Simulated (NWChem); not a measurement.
Species: C3H4BFO; SMILES O=C1CB(F)C1

Results from NWChem. Each level has its own optimisation; frequencies are unscaled. One conformer.

```tsv
level	r C–O (Å)	r C–C (Å)	r B–C (Å)	r B–F (Å)	highest harmonic frequency (cm⁻¹)	lowest (cm⁻¹)	zero-point energy (kcal/mol)	dipole (D)
B3LYP/3-21G	1.219	1.572	1.586	1.345	3093	41	42.9	1.51
Hartree-Fock/3-21G	1.199	1.555	1.586	1.338	3250	59	46.0	1.74
PBE-D3(BJ)/def2-SVP	1.209	1.551	1.589	1.325	3069	69	41.0	1.92
```
